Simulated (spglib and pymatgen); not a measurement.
## LiYbBi in P6₃mc

Space group P6₃mc (No. 186); a = b = 9.6440 Å, c = 7.7106 Å, α = β = 90.00°, γ = 120.00°

```csv
atom,site,symmetry,x,y,z
Li,6c,.m.,0.1665,0.3331,0.3217
Li,2b,3m.,0.6667,0.3333,0.1688
Yb,6c,.m.,0.0341,0.5170,0.0062
Yb,2a,3m.,0.0000,0.0000,0.0163
Bi,6c,.m.,0.3330,0.1665,0.2357
Bi,2b,3m.,0.3333,0.6667,0.2788
```

Task: How many optical modes are there at Γ, of which symmetry, and which show in IR and Raman spectra?

Result: Point group 6mm, 24 atoms in the primitive cell, 72 modes. Γ = 9A1 + 3A2 + 9B1 + 3B2 + 12E1 + 12E2. Acoustic: A1 + E1. IR active: 8A1 + 11E1. Raman active: 8A1 + 11E1 + 12E2. Silent: 3A2 + 9B1 + 3B2. (Labels as in phonopy's character tables, standard setting.)

Coordinates from mp-1190782 of the Materials Project (computed, not measured). By spglib and pymatgen, symprec 0.01 Å.
